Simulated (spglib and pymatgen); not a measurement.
Ti$_{2}$Cd in I4/mmm

Space group I4/mmm (No. 139); a = 2.8478 Å, b = 2.8478 Å, c = 13.4750 Å, α = 90.00°, β = 90.00°, γ = 90.00°

```tsv
atom	site	symmetry	x	y	z
Ti	4e	4mm	0.0000	0.0000	0.3226
Cd	2a	4/mmm	0.0000	0.0000	0.0000
```

In a 2×2×2 supercell of the conventional cell, repeated periodically, the Cd atom at (0.0000, 0.0000, 0.0000) of the first cell is removed; no atom relaxes.

### Question
What space group results, and how do the sites split?

### Answer
Tetragonal, point group 4/mmm (order 16, from 16), Pearson symbol tP47. (No energy is implied.) Sites in one of the equivalent settings:

Space group P4/mmm (No. 123); a = b = 5.696 Å, c = 26.950 Å, α = β = γ = 90.00°

```tsv
atom	site	symmetry	x	y	z
Ti	8r	..m	0.2500	0.2500	0.0887
Ti	8r	..m	0.2500	0.2500	0.4113
Ti	2g	4mm	0.0000	0.0000	0.1613
Ti	2g	4mm	0.0000	0.0000	0.3387
Ti	4i	2mm.	0.0000	0.5000	0.1613
Ti	4i	2mm.	0.0000	0.5000	0.3387
Ti	2h	4mm	0.5000	0.5000	0.1613
Ti	2h	4mm	0.5000	0.5000	0.3387
Cd	1b	4/mmm	0.0000	0.0000	0.5000
Cd	2f	mmm.	0.0000	0.5000	0.0000
Cd	2e	mmm.	0.0000	0.5000	0.5000
Cd	1c	4/mmm	0.5000	0.5000	0.0000
Cd	1d	4/mmm	0.5000	0.5000	0.5000
Cd	8r	..m	0.2500	0.2500	0.2500
```

Structure: Materials Project mp-30501, relaxed with DFT. By spglib and pymatgen, symprec 0.01 Å.
